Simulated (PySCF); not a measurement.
Gas-phase reaction: 3 TiOCl2 + H2O → 2 TiCl3OH + TiO2

Computed with PySCF and rigid-rotor harmonic-oscillator thermochemistry at 1 bar. † marks an energy on the PBE0/def2-TZVP geometry and frequencies. All species are closed-shell singlets. B3LYP is the form with VWN-RPA correlation. TiCl3OH: computed as isolated molecules; such fragments, hydroxides, amides, oligomers or adducts are transient or little studied in the gas.

M06-2X/def2-TZVP† gives ΔH°(298 K) = -99 kJ.

Q: What do ωB97X-V/def2-TZVP†, PBE0/def2-SVP†, B3LYP/def2-TZVP† give?

A: ωB97X-V/def2-TZVP†: -77 kJ; PBE0/def2-SVP†: -100 kJ; B3LYP/def2-TZVP†: -97 kJ. For scale, ΔH°(298 K) is -99 kJ at this level, -87 kJ at ωB97M-V/def2-TZVP†, and runs from -253 to 32 kJ over the 18 levels computed.
